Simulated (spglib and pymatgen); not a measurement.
# Sm5Ir2 in C2/c

Space group C2/c (No. 15); a = 16.2854 Å, b = 6.6432 Å, c = 7.2220 Å, α = γ = 90.00°, β = 96.54°

```json
[
 {"atom": "Sm", "site": "8f", "symmetry": "1", "x": "0.4076", "y": "0.3847", "z": "0.0825"},
 {"atom": "Sm", "site": "8f", "symmetry": "1", "x": "0.2183", "y": "0.4334", "z": "0.3181"},
 {"atom": "Sm", "site": "4e", "symmetry": "2", "x": "0.0000", "y": "0.4329", "z": "0.2500"},
 {"atom": "Ir", "site": "8f", "symmetry": "1", "x": "0.1110", "y": "0.7145", "z": "0.0725"}
]
```

Question: Describe the stacking of atomic layers parallel to (110) and the surface mesh of an ideal cut.

Answer: Surface mesh 7.222 Å × 8.794 Å, angle 96.1°, area 63.16 Å². The stacking repeats (up to a lateral shift) every 6.145 Å. Layers (atoms within 0.1 Å grouped), per mesh:

```csv
layer,height (Å),atoms,gap to next (Å)
1,0.00,Ir,0.23
2,0.23,Sm2,0.84
3,1.07,Sm,0.30
4,1.36,Ir,0.22
5,1.59,Sm,0.82
6,2.41,Sm,0.22
7,2.64,Ir,0.30
8,2.93,Sm,0.84
9,3.77,Sm2,0.23
10,4.00,Ir,0.93
11,4.93,Sm,0.28
12,5.21,Sm,0.93
```

Structure: Materials Project mp-1104500, relaxed with DFT. Worked out with spglib and pymatgen to 0.01 Å.
